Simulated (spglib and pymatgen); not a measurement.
The cell below is in an arbitrary setting: basis, origin, orientation and order of atoms are not standard.

```yaml
crystal:
  lattice:
    - [-2.70269, 5.23567, 0.70992]
    - [-3.45251, -1.96550, 1.35180]
    - [5.47156, 2.25205, 4.22153]
  atoms:
    - { symbol: B, position: [0.69285, 0.85374, 0.99254] }
    - { symbol: B, position: [0.19285, 0.35374, 0.49254] }
    - { symbol: Gd, position: [0.19285, 0.35374, 0.99254] }
    - { symbol: Gd, position: [0.69285, 0.85374, 0.49254] }
    - { symbol: Rh, position: [0.69285, 0.35374, 0.99254] }
    - { symbol: Rh, position: [0.19285, 0.85374, 0.49254] }
    - { symbol: Rh, position: [0.94285, 0.10374, 0.24254] }
    - { symbol: Rh, position: [0.44285, 0.10374, 0.24254] }
    - { symbol: Rh, position: [0.44285, 0.60374, 0.74254] }
    - { symbol: Rh, position: [0.94285, 0.60374, 0.74254] }
```

Problem. Find the space group, the conventional cell and the occupied Wyckoff positions.

Solution. Cubic, point group m-3m, Pearson symbol cP5, cubic perovskite structure; the primitive cell holds 5 atoms. Sites, in one of the equivalent choices of origin:

Space group Pm-3m (No. 221); a = b = c = 4.196 Å, α = β = γ = 90.00°

| atom | site | symmetry | x | y | z |
|---|---|---|---|---|---|
| Gd | 1a | m-3m | 0.0000 | 0.0000 | 0.0000 |
| B | 1b | m-3m | 0.5000 | 0.5000 | 0.5000 |
| Rh | 3c | 4/mm.m | 0.0000 | 0.5000 | 0.5000 |

Structure: Materials Project mp-19840, relaxed with DFT. (spglib and pymatgen; tolerance 0.01 Å.)
